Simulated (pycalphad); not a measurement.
CALPHAD calculation (pycalphad, COST 507 light-alloy database (1999)), 1 atm. The database dates from 1999; later assessments differ in places, in temperatures and in the compounds included. Phase fractions are per mole of atoms. Kinetics are ignored, which matters at the lower temperatures.

Task: Give the equilibrium state of Mg-1.441Al (wt.%) at 900 K.

Result: 
```
T = 900.00 K, P = 101325 Pa, N = 1 mol of atoms
G = -40270 J/mol, H = 17419 J/mol, S = 64.10 J/(mol K)  (SER reference)
chemical potentials (J/mol): Mg -39990, Al -61526
phase             fraction      x(Mg)      x(Al)
HCP_A3              0.9629     0.9881     0.0119
LIQUID              0.0371     0.9595     0.0405
```

Task: Give the equilibrium state of Mg-1.441Al (wt.%) at 375 K.

Result: hcp, fraction 0.992, with 1.1 Al wt.%; ALMG_GAMMA, fraction 0.008, with 44.0 Al wt.%.

Database names, with the compositions (at.%) that they take in these runs: ALMG_GAMMA: Mg 59 Al 41. HCP_A3 is hcp.
